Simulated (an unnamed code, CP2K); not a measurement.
An unnamed-code input for a self-consistent single point of InAsF₆ (P1, 8 atoms in the cell) (DFT, LDA (PW92), plane waves, PAW files made with PBE):

Input for the unnamed code:
```yaml
# InAsF6
crystal:
  lattice:
    - [3.819340, 2.205097, 2.619937]
    - [-3.819340, 2.205097, 2.619937]
    - [0.000000, -4.410194, 2.619937]
  atoms:
    - { symbol: In, position: [0.000599, -0.002260, 0.000544] }
    - { symbol: As, position: [0.497852, 0.498838, 0.502762] }
    - { symbol: F, position: [0.297553, 0.578547, 0.227031] }
    - { symbol: F, position: [0.704770, 0.420758, 0.776953] }
    - { symbol: F, position: [0.216606, 0.301064, 0.576234] }
    - { symbol: F, position: [0.780428, 0.704097, 0.420275] }
    - { symbol: F, position: [0.582351, 0.224360, 0.295027] }
    - { symbol: F, position: [0.419841, 0.774595, 0.701173] }
kpoints:
  mp_grid: { grid: [3, 3, 3] }
hamiltonian:
  xc: lda
  pseudopotentials: { paw: { folder: ./paw }, kind: paw }
scf:
  occupations: { method: fermi_dirac, width: 0.02 eV }
output:
  forces: true
  eigenvalues: true
  stress: true
```

Task: Translate this input to CP2K.

Result: One input that does it (others would too):

```
&GLOBAL
  PROJECT bulk
  RUN_TYPE ENERGY_FORCE
  PRINT_LEVEL MEDIUM
&END GLOBAL
&FORCE_EVAL
  METHOD Quickstep
  STRESS_TENSOR ANALYTICAL
  &DFT
    BASIS_SET_FILE_NAME BASIS_MOLOPT
    POTENTIAL_FILE_NAME GTH_POTENTIALS
    &QS
      METHOD GPW
      EPS_DEFAULT 1E-11
    &END QS
    &MGRID
      CUTOFF 550
      REL_CUTOFF 40
      NGRIDS 5
    &END MGRID
    &SCF
      SCF_GUESS ATOMIC
      EPS_SCF 1E-7
      MAX_SCF 100
      ADDED_MOS 11
      &DIAGONALIZATION
        ALGORITHM STANDARD
      &END DIAGONALIZATION
      &MIXING
        METHOD BROYDEN_MIXING
        ALPHA 0.3
        NBUFFER 8
        BETA 1.5
      &END MIXING
      &SMEAR ON
        METHOD FERMI_DIRAC
        ELECTRONIC_TEMPERATURE [K] 232.09
      &END SMEAR
    &END SCF
    &KPOINTS
      SCHEME MONKHORST-PACK 3 3 3
    &END KPOINTS
    &XC
      &XC_FUNCTIONAL PADE
      &END XC_FUNCTIONAL
    &END XC
    &PRINT
      &MO
        EIGENVALUES T
        OCCUPATION_NUMBERS T
        NDIGITS 8
        FILENAME mo
        &EACH
          QS_SCF 0
        &END EACH
        ADD_LAST NUMERIC
      &END MO
      &MULLIKEN ON
      &END MULLIKEN
    &END PRINT
  &END DFT
  &SUBSYS
    &CELL
      A 5.12970600 0.00000000 0.00000000
      B -0.55770000 5.09929900 0.00000000
      C -0.55770000 -0.62202000 5.06122000
      PERIODIC XYZ
    &END CELL
    &COORD
      In       0.00402971    -0.01186279     0.00275330
      As       1.99524207     2.23099610     2.54458909
      F        1.07708856     2.80896632     1.14905384
      F        2.94729947     1.66229054     3.93233006
      F        0.62185600     1.17678628     2.91644705
      F        3.37630393     3.32898167     2.12710424
      F        2.69762729     0.96056603     1.49319655
      F        1.33062508     3.51374788     3.54879081
    &END COORD
    &KIND In
      BASIS_SET DZVP-MOLOPT-SR-GTH
      POTENTIAL GTH-PADE-q13
    &END KIND
    &KIND As
      BASIS_SET DZVP-MOLOPT-SR-GTH
      POTENTIAL GTH-PADE-q5
    &END KIND
    &KIND F
      BASIS_SET DZVP-MOLOPT-SR-GTH
      POTENTIAL GTH-PADE-q7
    &END KIND
  &END SUBSYS
  &PRINT
    &FORCES ON
    &END FORCES
    &STRESS_TENSOR ON
    &END STRESS_TENSOR
  &END PRINT
&END FORCE_EVAL
```

Basis settings and potentials, where a program has them, do not carry over. This input uses DFT LDA (Pade form), GPW, DZVP-MOLOPT-SR-GTH basis, GTH-PADE potentials (GTH_POTENTIALS). LDA parametrisations can differ slightly between programs.

The starting cell comes from a database of computed structures (which also holds hypothetical and non-ambient phases and stackings), without a prior relaxation at this level. Its atoms were displaced at random from the sites of space group no. 148.
